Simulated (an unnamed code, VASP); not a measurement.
## Cross-check of SiC (Moissanite 3C) between VASP and the unnamed code

Aim: how closely do two programs agree when they are given the same cell, functional and k mesh? The cell is taken from a series of VASP runs on this material, whose earlier steps may have relaxed, scaled or displaced it; both programs get it as it stands.

Program: the unnamed code. Level of theory: plane waves, with VASP 6.6.1 beside it; zone-centre phonons at PBEsol and zone-centre phonons at r2SCAN. Results are calculated unless marked as measured.

## (1) The starting structure

The structure is cubic, space group F-43m (No. 216). The conventional cell has a = 4.359 Å, b = 4.359 Å, c = 4.359 Å, α = 90.00°, β = 90.00°, γ = 90.00°. Nearest to Si lie 4 C at 1.89 Å. Nearest to C lie 4 Si at 1.89 Å. Farther neighbours are not listed.

## (2) VASP: zone-centre phonons, PBEsol

Second derivatives magnify differences that forces hide, and they need a tight electronic threshold.

Lines of VASP's logs that name or quote its potential files are left out.

INCAR

```
SYSTEM = SiC
PREC = Accurate
ENCUT = 520
EDIFF = 1E-08
NELM = 100
ISMEAR = 0
SIGMA = 0.03
LREAL = .FALSE.
ALGO = Normal
GGA = PS
NBANDS = 10
LORBIT = 11
LWAVE = .FALSE.
LCHARG = .FALSE.
KPAR = 8
IBRION = 8
LEPSILON = .TRUE.
LPEAD = .TRUE.
ISIF = 2
```

POSCAR

```
SiC
1.0
    0.0000000000      2.1795354605      2.1795354605
    2.1795354605      0.0000000000      2.1795354605
    2.1795354605      2.1795354605      0.0000000000
Si C
1 1
Direct
    0.0000000000      0.0000000000      0.0000000000
    0.7500000000      0.7500000000      0.7500000000
```

KPOINTS

```
Automatic mesh
0
Gamma
12 12 12
0 0 0
```

PAW data sets: Si and C (PBE family, release 64).

Command:

```
> mpirun -np 8 vasp_std
```

Numbers of over 12 decimals in the logs are rounded to 6 here.

The log of the run:

```text
[banner, memory and clock lines left out]
running    8 mpi-ranks, on    1 nodes
 distrk:  each k-point on    1 cores,    8 groups
 distr:  one band on    1 cores,    1 groups

 POSCAR found type information on POSCAR SiC
 POSCAR found :  2 types and       2 ions
|                                                                             |
|           W    W    AA    RRRRR   N    N  II  N    N   GGGG   !!!           |
|           W    W   A  A   R    R  NN   N  II  NN   N  G    G  !!!           |
|           W    W  A    A  R    R  N N  N  II  N N  N  G       !!!           |
|           W WW W  AAAAAA  RRRRR   N  N N  II  N  N N  G  GGG   !            |
|           WW  WW  A    A  R   R   N   NN  II  N   NN  G    G                |
|           W    W  A    A  R    R  N    N  II  N    N   GGGG   !!!           |
|                                                                             |
|     For optimal performance we recommend to set                             |
|       NCORE = 2 up to number-of-cores-per-socket                            |
|     NCORE specifies how many cores store one orbital (NPAR=cpu/NCORE).      |
|     This setting can greatly improve the performance of VASP for DFT.       |
|     The default, NCORE=1 might be grossly inefficient on modern             |
|     multi-core architectures or massively parallel machines. Do your        |
|     Unfortunately you need to use the default for GW and RPA                |
|     calculations (for HF NCORE is supported but not extensively tested      |
|     yet).                                                                   |
|                                                                             |

|                                                                             |
|               ----> ADVICE to this user running VASP <----                  |
|                                                                             |
|     You enforced a specific xc type in the INCAR file but a different       |
|     [... a line on the potential file left out ...]
|     I HOPE YOU KNOW WHAT YOU ARE DOING!                                     |
|                                                                             |

 LDA part: xc-table for (Slater+PW92), standard interpolation
 POSCAR, INCAR and KPOINTS ok, starting setup
 FFT: planning ... GRIDC
 FFT: planning ... GRID_SOFT
 FFT: planning ... GRID
 WAVECAR not read
 entering main loop
       N       E                     dE             d eps       ncg     rms          rms(c)
DAV:   1     0.408643376353E+01    0.40864E+01   -0.39936E+03  1480   0.673E+02
DAV:   2    -0.170344941239E+02   -0.21121E+02   -0.19919E+02  1942   0.113E+02
DAV:   3    -0.177074199644E+02   -0.67293E+00   -0.67160E+00  1696   0.178E+01
DAV:   4    -0.177103670217E+02   -0.29471E-02   -0.29468E-02  1650   0.144E+00
DAV:   5    -0.177103805528E+02   -0.13531E-04   -0.13531E-04  1684   0.913E-02    0.873E+00
DAV:   6    -0.159952457394E+02    0.17151E+01   -0.62756E+00  1502   0.120E+01    0.391E+00
DAV:   7    -0.159296245579E+02    0.65621E-01   -0.36094E-01  1698   0.367E+00    0.176E+00
DAV:   8    -0.159152675334E+02    0.14357E-01   -0.21218E-02  1512   0.995E-01    0.159E-01
DAV:   9    -0.159150965176E+02    0.17102E-03   -0.15326E-03  1764   0.221E-01    0.110E-01
DAV:  10    -0.159151405515E+02   -0.44034E-04   -0.10876E-04  1560   0.715E-02    0.232E-02
DAV:  11    -0.159151407628E+02   -0.21132E-06   -0.11321E-05  1620   0.199E-02    0.492E-03
DAV:  12    -0.159151409980E+02   -0.23514E-06   -0.53615E-07  1556   0.495E-03    0.536E-04
DAV:  13    -0.159151410285E+02   -0.30515E-07   -0.15853E-08  1490   0.935E-04    0.787E-04
DAV:  14    -0.159151410309E+02   -0.23899E-08   -0.25472E-09   754   0.331E-04
   1 F= -.15915141E+02 E0= -.15915141E+02  d E =-.588174E-11
 Linear response reoptimize wavefunctions to high precision
DAV:   1    -0.159151410316E+02   -0.74704E-09   -0.26726E-10   882   0.125E-04
DAV:   2    -0.159151410316E+02   -0.23874E-11   -0.23512E-11   742   0.385E-05
 Linear response to external field (no local field effect), progress :
  Direction:   1
       N       E                     dE             d eps       ncg     rms          rms(c)
RMM:   1    -0.444137869945E+00   -0.44414E+00   -0.18456E+00   864   0.280E+00
RMM:   2    -0.455106370647E+00   -0.10969E-01   -0.31160E-03   864   0.395E-01
RMM:   3    -0.455125991090E+00   -0.19620E-04   -0.17522E-05   864   0.265E-02
RMM:   4    -0.455126104111E+00   -0.11302E-06   -0.16900E-07   863   0.261E-03
RMM:   5    -0.455126103975E+00    0.13545E-09   -0.36871E-09   713   0.268E-04
 change of polarisation eV/A/(eV/A) component  1 :     0.910     0.475     0.083
 dielectric tensor                  component  1 :     8.954     4.147     0.725
 Linear response to external field (no local field effect), progress :
  Direction:   2
       N       E                     dE             d eps       ncg     rms          rms(c)
RMM:   1    -0.431001586075E+00   -0.43100E+00   -0.17714E+00   864   0.270E+00
RMM:   2    -0.441305034393E+00   -0.10303E-01   -0.30825E-03   864   0.382E-01
RMM:   3    -0.441324780048E+00   -0.19746E-04   -0.16656E-05   864   0.259E-02
RMM:   4    -0.441324892882E+00   -0.11283E-06   -0.14585E-07   863   0.248E-03
RMM:   5    -0.441324893652E+00   -0.76988E-09   -0.22249E-09   699   0.251E-04
[...]
RMM:   3    -0.195470544510E+00   -0.92471E-05   -0.75933E-06   864   0.188E-02
RMM:   4    -0.195470619703E+00   -0.75193E-07   -0.50478E-08   863   0.190E-03
RMM:   5    -0.195470621716E+00   -0.20129E-08    0.97762E-10   684   0.196E-04
 change of polarisation eV/A/(eV/A) component  3 :     0.083    -0.071     0.391
 dielectric tensor                  component  3 :     0.728    -0.620     4.416
 Linear response to external field, progress :
  Direction:   1
       N       E                     dE             d eps       ncg     rms          rms(c)
RMM:   1    -0.355548454458E+00   -0.35555E+00   -0.14255E+00  3359   0.254E+00
RMM:   2    -0.363955671855E+00   -0.84072E-02   -0.25080E-03  3360   0.353E-01    0.869E-01
RMM:   3    -0.354937745966E+00    0.90179E-02   -0.50578E-03  8356   0.427E-01    0.506E-01
RMM:   4    -0.365923749477E+00   -0.10986E-01   -0.61699E-03 10569   0.478E-01    0.789E-02
RMM:   5    -0.368496794872E+00   -0.25730E-02   -0.13588E-04  8692   0.859E-02    0.110E-02
RMM:   6    -0.368610673386E+00   -0.11388E-03   -0.13149E-06  9773   0.906E-03    0.524E-03
RMM:   7    -0.368683164609E+00   -0.72491E-04   -0.18735E-07  9316   0.373E-03    0.349E-04
RMM:   8    -0.368686563849E+00   -0.33992E-05   -0.40600E-09 10683   0.435E-04    0.137E-04
RMM:   9    -0.368685808063E+00    0.75579E-06   -0.72029E-10  8937   0.190E-04    0.254E-05
RMM:  10    -0.368686074198E+00   -0.26613E-06    0.10365E-10  6448   0.296E-05    0.720E-06
 change of polarisation eV/A/(eV/A) component  1 :     0.693     0.177     0.104
 dielectric tensor                  component  1 :     7.055     1.548     0.906
 Linear response to external field, progress :
  Direction:   2
       N       E                     dE             d eps       ncg     rms          rms(c)
RMM:   1    -0.355548347408E+00   -0.35555E+00   -0.14255E+00  3359   0.254E+00
RMM:   2    -0.363955670066E+00   -0.84073E-02   -0.25081E-03  3360   0.353E-01    0.869E-01
RMM:   3    -0.354937970148E+00    0.90177E-02   -0.50582E-03  8357   0.427E-01    0.506E-01
RMM:   4    -0.365923825104E+00   -0.10986E-01   -0.61692E-03 10571   0.478E-01    0.789E-02
RMM:   5    -0.368496867809E+00   -0.25730E-02   -0.13587E-04  8689   0.859E-02    0.110E-02
RMM:   6    -0.368610719754E+00   -0.11385E-03   -0.13232E-06  9776   0.906E-03    0.524E-03
RMM:   7    -0.368683216686E+00   -0.72497E-04   -0.18750E-07  9314   0.373E-03    0.348E-04
RMM:   8    -0.368686634831E+00   -0.34181E-05   -0.38287E-09 10681   0.434E-04    0.137E-04
RMM:   9    -0.368685879299E+00    0.75553E-06   -0.69726E-10  8940   0.190E-04    0.277E-05
RMM:  10    -0.368686121431E+00   -0.24213E-06    0.11388E-10  6475   0.288E-05    0.933E-06
 change of polarisation eV/A/(eV/A) component  2 :     0.126     0.693     0.134
 dielectric tensor                  component  2 :     1.103     7.055     1.169
 Linear response to external field, progress :
  Direction:   3
       N       E                     dE             d eps       ncg     rms          rms(c)
RMM:   1    -0.355548347295E+00   -0.35555E+00   -0.14255E+00  3359   0.254E+00
RMM:   2    -0.363955667127E+00   -0.84073E-02   -0.25081E-03  3360   0.353E-01    0.869E-01
RMM:   3    -0.354937945504E+00    0.90177E-02   -0.50574E-03  8357   0.427E-01    0.506E-01
RMM:   4    -0.365923918739E+00   -0.10986E-01   -0.61699E-03 10572   0.478E-01    0.789E-02
RMM:   5    -0.368496805491E+00   -0.25729E-02   -0.13587E-04  8692   0.859E-02    0.110E-02
RMM:   6    -0.368610748425E+00   -0.11394E-03   -0.13212E-06  9770   0.906E-03    0.524E-03
RMM:   7    -0.368683215280E+00   -0.72467E-04   -0.18707E-07  9318   0.373E-03    0.348E-04
RMM:   8    -0.368686633655E+00   -0.34184E-05   -0.36740E-09 10677   0.434E-04    0.137E-04
RMM:   9    -0.368685878319E+00    0.75534E-06   -0.52075E-10  8944   0.190E-04    0.278E-05
RMM:  10    -0.368686120871E+00   -0.24255E-06    0.11492E-10  6491   0.287E-05    0.936E-06
 change of polarisation eV/A/(eV/A) component  3 :     0.106     0.175     0.693
 dielectric tensor                  component  3 :     0.927     1.526     7.055
 Linear response DOF=           2
 Linear response progress:
  Degree of freedom:   1/  2
       N       E                     dE             d eps       ncg     rms          rms(c)
RMM:   1    -0.158580319689E-01   -0.15858E-01   -0.63047E-03 13330   0.848E-01
RMM:   2    -0.138723758103E-01    0.19857E-02   -0.46500E-04  8617   0.188E-01    0.125E-01
RMM:   3    -0.137860471860E-01    0.86329E-04   -0.12067E-04  8779   0.459E-02    0.718E-02
RMM:   4    -0.138317342696E-01   -0.45687E-04   -0.12584E-04  8809   0.468E-02    0.858E-03
RMM:   5    -0.138094254973E-01    0.22309E-04   -0.49229E-06  8995   0.846E-03    0.142E-03
RMM:   6    -0.138062325180E-01    0.31930E-05   -0.12447E-06  9137   0.921E-04    0.640E-04
RMM:   7    -0.138046995418E-01    0.15330E-05   -0.64129E-07  9161   0.288E-04    0.815E-05
RMM:   8    -0.138047079085E-01   -0.83667E-08   -0.13036E-08  9434   0.499E-05    0.165E-05
 first order change of Fermi-energy   0.28432E-04
 force on displaced ion       1 direction 1 : -19.161   0.000   0.000
 Born effective charge ion    1 direction 1 :   2.702   0.000   0.000
 Linear response progress:
  Degree of freedom:   2/  2
       N       E                     dE             d eps       ncg     rms          rms(c)
RMM:   1    -0.125622324408E+00   -0.12562E+00    0.63811E-02 12357   0.204E+00
RMM:   2    -0.123310606954E+00    0.23117E-02   -0.24007E-03  8564   0.389E-01    0.194E-01
RMM:   3    -0.123431014114E+00   -0.12041E-03   -0.69314E-04  8387   0.162E-01    0.968E-02
RMM:   4    -0.124456268409E+00   -0.10253E-02   -0.53456E-04  8406   0.137E-01    0.188E-02
RMM:   5    -0.124436304470E+00    0.19964E-04   -0.10055E-05  8985   0.216E-02    0.180E-03
RMM:   6    -0.124442605256E+00   -0.63008E-05   -0.18255E-07  9244   0.225E-03    0.933E-04
RMM:   7    -0.124438125495E+00    0.44798E-05   -0.14363E-07  9186   0.585E-04    0.717E-05
RMM:   8    -0.124438732890E+00   -0.60739E-06    0.22263E-09  9357   0.901E-05    0.282E-05
RMM:   9    -0.124438673273E+00    0.59617E-07    0.10016E-08  9651   0.326E-05    0.308E-06
RMM:  10    -0.124438678561E+00   -0.52888E-08   -0.37973E-09  9194   0.514E-06    0.201E-06
 first order change of Fermi-energy   0.10322E-03
 force on displaced ion       2 direction 1 : -19.160  -0.000  -0.000
 Born effective charge ion    2 direction 1 :  -2.704   0.000   0.000
 Born effective charges drift removed
 Linear response finished
```

Parts of OUTCAR (step 2):

```text
ion  position               nearest neighbor table
   1  0.000  0.000  0.000-   2 1.89   2 1.89   2 1.89   2 1.89
   2  0.750  0.750  0.750-   1 1.89   1 1.89   1 1.89   1 1.89

  LATTYP: Found a face centered cubic cell.
 ALAT       =     4.3590709210

 Subroutine GETGRP returns: Found 24 space group operations
 (whereof 24 operations were pure point group operations)

The static configuration has the point symmetry T_d .

 Found     72 irreducible k-points:

   k-points           NKPTS =     72   k-points in BZ     NKDIM =     72   number of bands    NBANDS=     10

   dimension x,y,z NGX =    24 NGY =   24 NGZ =   24
   dimension x,y,z NGXF=    48 NGYF=   48 NGZF=   48

   ENCUT  =  520.0 eV  38.22 Ry    6.18 a.u.   5.73  5.73  5.73*2*pi/ulx,y,z

   NELECT =       8.0000    total number of electrons

 k-points in reciprocal lattice and weights: Automatic mesh
   0.00000000  0.00000000  0.00000000       0.001
   0.08333333  0.00000000  0.00000000       0.005
   0.16666667  0.00000000  0.00000000       0.005
   0.25000000  0.00000000  0.00000000       0.005
   0.33333333  0.00000000  0.00000000       0.005
   0.41666667  0.00000000  0.00000000       0.005
   0.50000000  0.00000000  0.00000000       0.002
   0.08333333  0.08333333  0.00000000       0.003
   0.16666667  0.08333333  0.00000000       0.014
[...]
-0.33333333  0.50000000  0.16666667       0.007
  -0.25000000  0.50000000  0.25000000       0.003

 average (electrostatic) potential at core
       1 -80.1256       2 -44.9656

  Total        0.0009232      0.0009232      0.0009232     -0.0000000     -0.0000000      0.0000000
  in kB        0.0714340      0.0714340      0.0714340     -0.0000000     -0.0000000      0.0000000
  external PRESSURE =       0.0714340 kB  Pullay stress =       0.0000000 kB

  energy-cutoff  :      520.00
  volume of cell :       20.71
      direct lattice vectors                 reciprocal lattice vectors
     0.000000000  2.179535460  2.179535460    -0.229406683  0.229406683  0.229406683
     2.179535460  0.000000000  2.179535460     0.229406683 -0.229406683  0.229406683
     2.179535460  2.179535460  0.000000000     0.229406683  0.229406683 -0.229406683

 POSITION                                       TOTAL-FORCE (eV/Angst)
 -----------------------------------------------------------------------------------
      0.00000      0.00000      0.00000        -0.000000     -0.000000      0.000000
      3.26930      3.26930      3.26930         0.000000      0.000000     -0.000000
 -----------------------------------------------------------------------------------
    total drift:                               -0.000000     -0.000000     -0.000000

 MACROSCOPIC STATIC DIELECTRIC TENSOR (including local field effects in DFT)
 ------------------------------------------------------
           7.054525    -0.000000     0.000000
           0.000000     7.054525    -0.000000
          -0.000000     0.000000     7.054525
 ------------------------------------------------------

 PIEZOELECTRIC TENSOR (including local field effects)  for field in x, y, z        (C/m^2)
          XX          YY          ZZ          XY          YZ          ZX
  --------------------------------------------------------------------------------
  x     0.00000    -0.00000    -0.00000     0.00000     0.99109     0.00000
  y     0.00000    -0.00000     0.00000     0.00000     0.00000     0.99109
  z    -0.00000    -0.00000     0.00000     0.99109     0.00000     0.00000

 BORN EFFECTIVE CHARGES (including local field effects) (in |e|, cummulative output)
 ---------------------------------------------------------------------------------
 ion    1
    1     2.70380     0.00000     0.00000
    2     0.00000     2.70380     0.00000
    3    -0.00000     0.00000     2.70380
 ion    2
    1    -2.70380     0.00000     0.00000
    2     0.00000    -2.70380    -0.00000
    3     0.00000    -0.00000    -2.70380

 Eigenvectors and eigenvalues of the dynamical matrix
 ----------------------------------------------------

   1 f  =   23.592349 THz   148.235099 2PiTHz  786.956047 cm-1    97.570071 meV
             X         Y         Z           dx          dy          dz
      0.000000  0.000000  0.000000     0.547328   -0.000000    0.000000
      3.269303  3.269303  3.269303    -0.836918    0.000000    0.000000

   2 f  =   23.592349 THz   148.235099 2PiTHz  786.956047 cm-1    97.570071 meV
             X         Y         Z           dx          dy          dz
      0.000000  0.000000  0.000000     0.000000    0.547328    0.000000
      3.269303  3.269303  3.269303    -0.000000   -0.836918    0.000000

   3 f  =   23.592349 THz   148.235099 2PiTHz  786.956047 cm-1    97.570071 meV
             X         Y         Z           dx          dy          dz
      0.000000  0.000000  0.000000     0.000000    0.000000   -0.547328
      3.269303  3.269303  3.269303     0.000000    0.000000    0.836918

   4 f/i=    0.000294 THz     0.001846 2PiTHz    0.009801 cm-1     0.001215 meV
             X         Y         Z           dx          dy          dz
      0.000000  0.000000  0.000000     0.742395    0.386370    0.000000
      3.269303  3.269303  3.269303     0.485511    0.252678    0.000000

   5 f/i=    0.000294 THz     0.001846 2PiTHz    0.009801 cm-1     0.001215 meV
             X         Y         Z           dx          dy          dz
      0.000000  0.000000  0.000000     0.000000    0.000000    0.836918
      3.269303  3.269303  3.269303     0.000000    0.000000    0.547328

   6 f/i=    0.000294 THz     0.001846 2PiTHz    0.009801 cm-1     0.001215 meV
             X         Y         Z           dx          dy          dz
      0.000000  0.000000  0.000000    -0.386370    0.742395    0.000000
      3.269303  3.269303  3.269303    -0.252678    0.485511    0.000000

 MACROSCOPIC STATIC DIELECTRIC TENSOR IONIC CONTRIBUTION
 ------------------------------------------------------
           3.334220    -0.000000    -0.000000
          -0.000000     3.334220    -0.000000
          -0.000000    -0.000000     3.334220
 ------------------------------------------------------

 ELASTIC MODULI CONTR FROM IONIC RELAXATION (kBar)
 Direction    XX          YY          ZZ          XY          YZ          ZX
 --------------------------------------------------------------------------------
 XX          -0.0000      0.0000     -0.0000      0.0000      0.0000     -0.0000
 YY           0.0000     -0.0000     -0.0000     -0.0000     -0.0000      0.0000
 ZZ          -0.0000     -0.0000     -0.0000      0.0000     -0.0000      0.0000
 XY           0.0000     -0.0000      0.0000   -268.9715      0.0000      0.0000
 YZ           0.0000     -0.0000     -0.0000      0.0000   -268.9715      0.0000
 ZX          -0.0000      0.0000      0.0000      0.0000      0.0000   -268.9715
 --------------------------------------------------------------------------------

 PIEZOELECTRIC TENSOR IONIC CONTR  for field in x, y, z        (C/m^2)
          XX          YY          ZZ          XY          YZ          ZX
  --------------------------------------------------------------------------------
  x     0.00000    -0.00000    -0.00000     0.00000    -0.89109     0.00000
  y    -0.00000     0.00000     0.00000     0.00000     0.00000    -0.89109
  z     0.00000    -0.00000     0.00000    -0.89109     0.00000    -0.00000
```

(Part 1 of 2 ends here.)

[Lines on the potential files, build, host, timing and source positions are cut from VASP's logs without a mark.]

[Logs are printed without paths, hosts, clocks, repeated set-up lines and the standing remarks that a program may print on its own settings, such as how far it seeks lower states.]

[Hosts, paths, dates, database ids (printed as entryN), source tags and the programs' standing remarks are cut or masked in the printed files.]
